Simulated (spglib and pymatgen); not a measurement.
## BaPr$_{2}$NiO$_{5}$: a form to analyse

Space group Immm (No. 71); a = 3.8807 Å, b = 6.0286 Å, c = 11.8943 Å, α = β = γ = 90.00°

| atom | site | symmetry | x | y | z |
|---|---|---|---|---|---|
| Ba | 2a | mmm | 0.0000 | 0.0000 | 0.0000 |
| Pr | 4j | mm2 | 0.0000 | 0.5000 | 0.2027 |
| Ni | 2c | mmm | 0.0000 | 0.0000 | 0.5000 |
| O | 2d | mmm | 0.0000 | 0.5000 | 0.0000 |
| O | 8l | m.. | 0.0000 | 0.2416 | 0.3558 |

Task: List the spots of the zero-order Laue zone for the beam along [011].

Result: one of each Friedel pair, out to 0.93 1/Å (kinematic intensities, thin crystal, no double diffraction; above 0.5 % of the strongest):

```csv
hkl,g (1/Å),d (Å),I (%)
0 1 -1,0.186,5.377,0.7
0 2 -2,0.372,2.689,0.6
200,0.515,1.940,100
2 1 -1,0.548,1.825,0.6
2 -1 1,0.548,1.825,0.6
0 3 -3,0.558,1.792,11
0 4 -4,0.744,1.344,6.5
2 3 -3,0.760,1.317,5.7
2 -3 3,0.760,1.317,5.7
2 4 -4,0.905,1.105,4.1
2 -4 4,0.905,1.105,4.1
0 5 -5,0.930,1.075,4.0
```

Structure: Materials Project mp-18802, relaxed with DFT. Analysis: spglib and pymatgen, 0.01 Å.
